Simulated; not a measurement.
Molecule: Si2H, charge 0, multiplicity 2. It need not be the lowest isomer of its formula. 
Geometry from a B3LYP-D3(BJ)/def2-TZVP optimisation:
SMILES: [SiH]#[Si]
```xyz
3

Si     0.0000     0.0000    -1.1562
Si     0.0000     0.0000     0.9798
H      0.0000     0.0000     2.4697
```
Charge 0, spin multiplicity 2.

Atomisation energy built up term by term with the program (kcal/mol; UHF references for open shells; valence terms freeze the core; atomic spin-orbit terms are left out). CBS(X,Y): correlation extrapolated as X^-3; Hartree-Fock from the larger set.

The UHF reference is spin-contaminated (<S^2> 0.34 over the pure value in the largest basis). The T1 diagnostic of CCSD in the largest basis is 0.076, which is high, so the coupled-cluster rows are less sure than usual.

| term | basis | kcal/mol |
|---|---|---|
| Hartree-Fock | def2-QZVPPD | (withheld) |
| CCSD correlation | CBS(def2-TZVPPD,def2-QZVPPD) | (withheld) |
| (T) | CBS(def2-TZVPPD,def2-QZVPPD) | 7.02 |
| CCSDT - CCSD(T) | cc-pV(D+d)Z | 0.92 |
| core correlation | cc-pwCVTZ | 0.15 |
| scalar relativity (X2C) | cc-pVTZ-DK against cc-pVTZ | -0.42 |
| sum: De |  | (withheld) |

Problem. Complete the blanks.

Solution. 
- Hartree-Fock, kcal/mol: 81.75
- CCSD correlation, kcal/mol: 53.19
- sum: De, kcal/mol: 142.6
